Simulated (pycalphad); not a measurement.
Source of the numbers: pycalphad with the COST 507 light-alloy database (1999); pressure 1 atm. These are 1990s assessments: newer ones move some temperatures and phases.

Task: How does the equilibrium phase assembly of Al-17.03Zn-1.37Sn (wt.%) change on cooling from 827 °C to 107 °C?

Result: 
| T (°C) | phases above | phases below |
|---|---|---|
| 628.9 | LIQUID | FCC_A1 + LIQUID |
| 227.4 | FCC_A1 + LIQUID | FCC_A1 + HCP_ZN + LIQUID |
| 197.4 | FCC_A1 + HCP_ZN + LIQUID | BCT_A5 + FCC_A1 + HCP_ZN |
Changes were sought between steps of 40 K, so a narrower field can be missed.

FCC_A1 is fcc; HCP_ZN is hcp (Zn); BCT_A5 is bct (Sn).
